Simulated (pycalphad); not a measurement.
All values are pycalphad results on the COST 507 light-alloy database (1999) (1 atm), not direct measurements. The data set is of 1999 and partly superseded. Amounts are mole fractions of atoms. Kinetics are ignored, which matters at the lower temperatures.

Question: Give the equilibrium state of Al-9.77Cu-0.5Mg (at.%) at 87 °C.

Answer: FCC_A1, fraction 0.702, with <0.01 Cu, 0.03 Mg at.%; ALCU_THETA, fraction 0.279, with 33.3 Cu, no Mg at.%; SPHASE, fraction 0.019, with 25.0 Cu, 25.0 Mg at.%.

Question: Give the equilibrium state of Al-9.77Cu-0.5Mg (at.%) at 367 °C.

Answer: FCC_A1, fraction 0.714, with 0.49 Cu, 0.70 Mg at.%; ALCU_THETA, fraction 0.286, with 32.9 Cu, no Mg at.%.

Database names, with the compositions (at.%) that they take in these runs: ALCU_THETA: Al 67 Cu 32; SPHASE: Al 50 Cu 25 Mg 25. FCC_A1 is fcc. An entry "none" or "no" means that the model of the phase leaves that element out.
